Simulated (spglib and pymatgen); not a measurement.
Simulated powder pattern, Co Kα, λ = 1.79026 Å (kinematic, ideal powder, no thermal factors, no anomalous dispersion; the 14 strongest lines at most, above 1 %, up to 2θ = 90°):

```json
[
 {"2θ (°)": "15.39", "I/Imax (%)": "14"},
 {"2θ (°)": "25.27", "I/Imax (%)": "24"},
 {"2θ (°)": "29.72", "I/Imax (%)": "78"},
 {"2θ (°)": "36.03", "I/Imax (%)": "61"},
 {"2θ (°)": "44.52", "I/Imax (%)": "9.0"},
 {"2θ (°)": "47.38", "I/Imax (%)": "46"},
 {"2θ (°)": "51.88", "I/Imax (%)": "100"},
 {"2θ (°)": "60.93", "I/Imax (%)": "11"},
 {"2θ (°)": "64.78", "I/Imax (%)": "14"},
 {"2θ (°)": "70.71", "I/Imax (%)": "6.1"},
 {"2θ (°)": "72.87", "I/Imax (%)": "16"},
 {"2θ (°)": "76.43", "I/Imax (%)": "15"},
 {"2θ (°)": "84.08", "I/Imax (%)": "13"},
 {"2θ (°)": "87.51", "I/Imax (%)": "18"}
]
```

Question: Pick the candidate that matches the pattern.
A) Cd(InSe2)2, P-42m (No. 111), a = b = 5.8428 Å, c = 6.0275 Å, α = β = γ = 90.00°
B) Cd(InSe2)2, Fd-3m, origin choice 1 (No. 227), a = b = c = 11.5765 Å, α = β = γ = 90.00°
C) Cd(InSe2)2, I-42m (No. 121), a = b = 5.8393 Å, c = 11.9887 Å, α = β = γ = 90.00°
D) Cd(InSe2)2, I-4 (No. 82), a = b = 5.9414 Å, c = 11.6797 Å, α = β = γ = 90.00°

Answer: B, Cd(InSe2)2, Fd-3m, origin choice 1 (No. 227), a = b = c = 11.5765 Å, α = β = γ = 90.00°

Other candidates: Cd(InSe2)2, DFT-relaxed, Materials Project mp-22304; Cd(InSe2)2, DFT-relaxed, Materials Project mp-568032; Cd(InSe2)2, DFT-relaxed, Materials Project mp-568661.

Structure: Materials Project mp-22587, relaxed with DFT. (spglib and pymatgen; tolerance 0.01 Å.)
